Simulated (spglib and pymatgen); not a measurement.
Total pair distribution g(r) of the ideal crystal, all pairs weighted alike, broadened by a Gaussian of σ = 0.08 Å:

```
r (Å) | g(r)
      2.4 |  0.00
      2.5 | # 0.08
      2.6 | ####### 0.65
      2.7 | ############## 1.34
      2.8 | ######### 0.87
      2.9 | ########### 1.05
      3.0 | ###################### 2.12
      3.1 | ############## 1.34
      3.2 | ### 0.34
      3.3 | ####### 0.73
      3.4 | ######################## 2.33
      3.5 | ############################# 2.88
      3.6 | ############################## 2.95
      3.7 | ############################# 2.83
      3.8 | ################ 1.62
      3.9 | ##### 0.50
      4.0 | #### 0.34
      4.1 | ########## 0.94
      4.2 | ######### 0.86
      4.3 | ##### 0.51
      4.4 | ####### 0.73
      4.5 | ####### 0.66
      4.6 | #### 0.43
      4.7 | ###### 0.54
      4.8 | ###### 0.62
      4.9 | ######### 0.85
      5.0 | ########## 1.01
      5.1 | ######## 0.74
      5.2 | ### 0.28
      5.3 | ## 0.22
      5.4 | #### 0.42
      5.5 | ########### 1.12
      5.6 | #################### 2.01
      5.7 | ################## 1.74
      5.8 | ############ 1.22
      5.9 | ############## 1.35
      6.0 | ################ 1.61
```

Task: To which candidate does the pair distribution belong?
(A) KNa4SnSb3, P2₁/c (No. 14), a = 9.2623 Å, b = 8.3917 Å, c = 17.4309 Å, α = γ = 90.00°, β = 121.62°
(B) K2Na4ZnSn2, P2₁/c (No. 14), a = 11.6912 Å, b = 10.0449 Å, c = 11.4842 Å, α = γ = 90.00°, β = 119.40°
(C) K3Na2SnAs3, Cmce (No. 64), a = 20.6672 Å, b = 6.8656 Å, c = 15.6149 Å, α = β = γ = 90.00°
(D) K3Na2SnBi3, Ibca (No. 73), a = 7.2679 Å, b = 17.2826 Å, c = 21.8116 Å, α = β = γ = 90.00°

Result: C, K3Na2SnAs3, Cmce (No. 64), a = 20.6672 Å, b = 6.8656 Å, c = 15.6149 Å, α = β = γ = 90.00°

Other candidates: K3Na2SnBi3, DFT-relaxed, Materials Project mp-568329; K2Na4ZnSn2, DFT-relaxed, Materials Project mp-1211956; KNa4SnSb3, DFT-relaxed, Materials Project mp-6758.

Coordinates from mp-18447 of the Materials Project (computed, not measured). Worked out with spglib and pymatgen to 0.01 Å.
